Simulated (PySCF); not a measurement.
Constitutional and geometric isomers with formula C5H8. Isolated molecules, 0 K electronic values unless said otherwise. One relaxed conformer stands for each flexible species; it need not be the lowest. Strings in code marks are SMILES. All members: neutral, multiplicity 1. Level: PBE-D3(BJ)/def2-TZVP // B3LYP-D3(BJ)/def2-TZVP (PySCF). Delta-SCF ions had no search for a lower state.  The removal energy is E(N − 1 electrons) − E(N electrons) at the parent's geometry; ε(HOMO) is measured against the vacuum level.

```csv
species,−ε(HOMO) (eV),vertical ionisation energy (Delta-SCF) (eV)
`CC1=C(C)C1`,5.36,withheld
`C=C/C=C\C` (C–C–C–C torsion 180°),5.52,8.41
`CCC1=CC1` (C–C–C–C torsion 0°),5.69,8.92
`C[C@@H]1C=CC1`,6.04,9.27
`C=C1C[C@@H]1C`,6.25,9.45
`C#CC(C)C`,6.44,9.77
```

Fit vertical ionisation energy (Delta-SCF) = a + b·x to the 5 complete rows by least squares, with x = −ε(HOMO) in eV. Give a, b and the rms residual, and predict the withheld value.

Means of the 5 rows: x̄ = 5.988, ȳ = 9.164 eV. Σ(x − x̄)² = 0.58348 and Σ(x − x̄)(y − ȳ) = 0.77994, so b = 1.337 and a = ȳ − b·x̄ = 1.158 eV. The rms residual is 0.096 eV. At x = 5.36 the line gives 8.32 eV, outside the range of the fitted rows. The run for `CC1=C(C)C1` gave 8.47 eV, so the line is off by 0.15 eV, within twice the rms residual.

Codes: PySCF.
